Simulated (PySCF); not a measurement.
C3H8O, charge -1, sextet, at the geometry of the source list (a state made from the parent by changing its charge; the spin is typed, not shown lowest); MP2/6-31G run with PySCF.

Input for PySCF:
```python
from pyscf import gto, scf, mp

mol = gto.Mole()
mol.atom = '''
    C    -1.077100    0.685900   -0.085300
    C    -0.007300   -0.395100   -0.243900
    C     1.376400    0.137500    0.109500
    O    -0.259000   -1.496600    0.611100
    H    -0.855000    1.529400   -0.732400
    H    -1.103200    1.028800    0.946000
    H    -2.059500    0.297200   -0.348900
    H    -0.003800   -0.743100   -1.292200
    H     1.383000    0.471700    1.142900
    H     2.112200   -0.652800   -0.002300
    H     1.638800    0.967000   -0.540300
    H    -1.145400   -1.830100    0.435900
'''
mol.basis = '6-31g'
mol.charge = -1
mol.spin = 5
mol.verbose = 4
mol.build()

mf = scf.UHF(mol)
mf.kernel()

pt = mp.MP2(mf)
pt.kernel()
print('E(MP2) = %.10f' % pt.e_tot)
```

It wrote (shortened):

```
PySCF version 2.14.0

[INPUT] verbose = 4
[INPUT] num. atoms = 12
[INPUT] num. electrons = 35
[INPUT] charge = -1
[INPUT] spin (= nelec alpha-beta = 2S) = 5
[INPUT] symmetry False subgroup None
[INPUT] Mole.unit = angstrom
[INPUT] Symbol           X                Y                Z      unit          X                Y                Z       unit  Magmom
[INPUT]  1 C     -1.077100000000   0.685900000000  -0.085300000000 AA   -2.035424008769   1.296163148839  -0.161193638425 Bohr   0.0
[INPUT]  2 C     -0.007300000000  -0.395100000000  -0.243900000000 AA   -0.013795000709  -0.746630791816  -0.460904201781 Bohr   0.0
[INPUT]  3 C      1.376400000000   0.137500000000   0.109500000000 AA    2.601019037851   0.259837342128   0.206925010640 Bohr   0.0
[INPUT]  4 O     -0.259000000000  -1.496600000000   0.611100000000 AA   -0.489439066262  -2.828164118024   1.154811634722 Bohr   0.0
[INPUT]  5 H     -0.855000000000   1.529400000000  -0.732400000000 AA   -1.615715836503   2.890147134910  -1.384035413631 Bohr   0.0
[INPUT]  6 H     -1.103200000000   1.028800000000   0.946000000000 AA   -2.084745860620   1.944150236953   1.787680913839 Bohr   0.0
[INPUT]  7 H     -2.059500000000   0.297200000000  -0.348900000000 AA   -3.891890953542   0.561626604221  -0.659325444861 Bohr   0.0
[INPUT]  8 H     -0.003800000000  -0.743100000000  -1.292200000000 AA   -0.007180959273  -1.404255483164  -2.441904098163 Bohr   0.0
[INPUT]  9 H      1.383000000000   0.471700000000   1.142900000000 AA    2.613491230273   0.891383812957   2.159767987765 Bohr   0.0
[INPUT] 10 H      2.112200000000  -0.652800000000  -0.002300000000 AA    3.991479520306  -1.233613214116  -0.004346370086 Bohr   0.0
[INPUT] 11 H      1.638800000000   0.967000000000  -0.540300000000 AA    3.096883172937   1.827365162454  -1.021019025103 Bohr   0.0
[INPUT] 12 H     -1.145400000000  -1.830100000000   0.435900000000 AA   -2.164492303077  -3.458387780567   0.823731617698 Bohr   0.0

nuclear repulsion = 135.092941794093
number of shells = 36
number of NR pGTOs = 120
number of NR cGTOs = 52
basis = 6-31g
ecp = {}

******** <class 'pyscf.scf.uhf.UHF'> ********
method = UHF
initial guess = minao
damping factor = 0
level_shift factor = 0
DIIS = <class 'pyscf.scf.diis.CDIIS'>
diis_start_cycle = 1
diis_space = 8
diis_damp = 0
SCF conv_tol = 1e-09
SCF conv_tol_grad = None
SCF max_cycles = 50
direct_scf = True
direct_scf_tol = 1e-13
number electrons alpha = 20  beta = 15
Set gradient conv threshold to 3.16228e-05
init E= -193.584802043645

cycle= 1 E= -191.897117778176  delta_E= 1.69  |g|= 0.459  |ddm|= 13.2

cycle= 2 E= -191.958747015134  delta_E= -0.0616  |g|= 0.488  |ddm|= 2.29

cycle= 3 E= -192.062440577156  delta_E= -0.104  |g|= 0.0918  |ddm|= 1.11

cycle= 4 E= -192.087606356741  delta_E= -0.0252  |g|= 0.0878  |ddm|= 1.07

cycle= 5 E= -192.10398273841  delta_E= -0.0164  |g|= 0.0659  |ddm|= 0.772

cycle= 6 E= -192.123990813936  delta_E= -0.02  |g|= 0.0237  |ddm|= 1.45

cycle= 7 E= -192.125954084678  delta_E= -0.00196  |g|= 0.0157  |ddm|= 0.475

cycle= 8 E= -192.126833055736  delta_E= -0.000879  |g|= 0.00819  |ddm|= 0.421

cycle= 9 E= -192.127297867925  delta_E= -0.000465  |g|= 0.00636  |ddm|= 0.393

cycle= 10 E= -192.127637601279  delta_E= -0.00034  |g|= 0.00551  |ddm|= 0.389

cycle= 11 E= -192.1278734601  delta_E= -0.000236  |g|= 0.00353  |ddm|= 0.365

cycle= 12 E= -192.127994393051  delta_E= -0.000121  |g|= 0.00304  |ddm|= 0.189

cycle= 13 E= -192.128098353534  delta_E= -0.000104  |g|= 0.00303  |ddm|= 0.183

cycle= 14 E= -192.128179254596  delta_E= -8.09e-05  |g|= 0.00277  |ddm|= 0.156

cycle= 15 E= -192.128250171061  delta_E= -7.09e-05  |g|= 0.00277  |ddm|= 0.149

cycle= 16 E= -192.128247102355  delta_E= 3.07e-06  |g|= 0.00277  |ddm|= 0.00696

cycle= 17 E= -192.128195338653  delta_E= 5.18e-05  |g|= 0.00272  |ddm|= 0.125

cycle= 18 E= -192.128122972241  delta_E= 7.24e-05  |g|= 0.00253  |ddm|= 0.234

cycle= 19 E= -192.128059250312  delta_E= 6.37e-05  |g|= 0.00224  |ddm|= 0.347

cycle= 20 E= -192.127992765168  delta_E= 6.65e-05  |g|= 0.00187  |ddm|= 0.559

cycle= 21 E= -192.127994003144  delta_E= -1.24e-06  |g|= 0.00167  |ddm|= 0.398

cycle= 22 E= -192.128024476855  delta_E= -3.05e-05  |g|= 0.00164  |ddm|= 0.21

cycle= 23 E= -192.128038545775  delta_E= -1.41e-05  |g|= 0.00165  |ddm|= 0.0597

cycle= 24 E= -192.12803546608  delta_E= 3.08e-06  |g|= 0.00165  |ddm|= 0.0441

cycle= 25 E= -192.128021152986  delta_E= 1.43e-05  |g|= 0.00161  |ddm|= 0.0649

cycle= 26 E= -192.128016361204  delta_E= 4.79e-06  |g|= 0.00162  |ddm|= 0.169

cycle= 27 E= -192.127999950168  delta_E= 1.64e-05  |g|= 0.00159  |ddm|= 0.14

cycle= 28 E= -192.127994082218  delta_E= 5.87e-06  |g|= 0.00157  |ddm|= 0.0419

cycle= 29 E= -192.127994756838  delta_E= -6.75e-07  |g|= 0.00158  |ddm|= 0.0429

cycle= 30 E= -192.127997972033  delta_E= -3.22e-06  |g|= 0.00158  |ddm|= 0.106

cycle= 31 E= -192.127992337449  delta_E= 5.63e-06  |g|= 0.00156  |ddm|= 0.0413

cycle= 32 E= -192.127971249046  delta_E= 2.11e-05  |g|= 0.00149  |ddm|= 0.224

cycle= 33 E= -192.127939283492  delta_E= 3.2e-05  |g|= 0.00139  |ddm|= 0.353

cycle= 34 E= -192.127948418089  delta_E= -9.13e-06  |g|= 0.00124  |ddm|= 0.542

cycle= 35 E= -192.12796991659  delta_E= -2.15e-05  |g|= 0.00108  |ddm|= 0.446

cycle= 36 E= -192.127973028936  delta_E= -3.11e-06  |g|= 0.000869  |ddm|= 0.387

cycle= 37 E= -192.127985954547  delta_E= -1.29e-05  |g|= 0.000797  |ddm|= 0.353

cycle= 38 E= -192.127979741788  delta_E= 6.21e-06  |g|= 0.000609  |ddm|= 0.237

cycle= 39 E= -192.127963560898  delta_E= 1.62e-05  |g|= 0.000931  |ddm|= 0.395

cycle= 40 E= -192.127961930931  delta_E= 1.63e-06  |g|= 0.00103  |ddm|= 0.0228

cycle= 41 E= -192.127966933799  delta_E= -5e-06  |g|= 0.000636  |ddm|= 0.0735

cycle= 42 E= -192.127969573455  delta_E= -2.64e-06  |g|= 0.000516  |ddm|= 0.0456

cycle= 43 E= -192.127967738871  delta_E= 1.83e-06  |g|= 0.000591  |ddm|= 0.0351

cycle= 44 E= -192.1279747613  delta_E= -7.02e-06  |g|= 0.000424  |ddm|= 0.128

cycle= 45 E= -192.12797464653  delta_E= 1.15e-07  |g|= 0.00042  |ddm|= 0.0183

cycle= 46 E= -192.127975272063  delta_E= -6.26e-07  |g|= 0.000413  |ddm|= 0.0107

cycle= 47 E= -192.127977144054  delta_E= -1.87e-06  |g|= 0.000416  |ddm|= 0.0276

cycle= 48 E= -192.127976547622  delta_E= 5.96e-07  |g|= 0.000413  |ddm|= 0.0094

cycle= 49 E= -192.127973054327  delta_E= 3.49e-06  |g|= 0.000373  |ddm|= 0.0601

cycle= 50 E= -192.127970996313  delta_E= 2.06e-06  |g|= 0.000327  |ddm|= 0.0518
SCF not converged.
SCF energy = -192.127970996313 after 50 cycles  <S^2> = 8.7822535  2S+1 = 6.0107415

******** <class 'pyscf.mp.ump2.UMP2'> ********
nocc = (np.int64(20), np.int64(15)), nmo = (52, 52)
Init E(MP2) = -0.399915468079048
cycle = 1  E_corr(MP2) = -0.399916101122007  dE = -6.33042959e-07  norm(t2) = 1.36037e-05
cycle = 2  E_corr(MP2) = -0.399916101295521  dE = -1.73513703e-10  norm(t2) = 1.04171e-09
E(UMP2) = -192.527887097608  E_corr = -0.399916101295521
E(SCS-UMP2) = -192.519921017551  E_corr = -0.391950021238044
E_corr(same-spin) = -0.101479961903747
E_corr(oppo-spin) = -0.298436139391774
E(MP2) = -192.5278870976
```

Convergence was not reached.
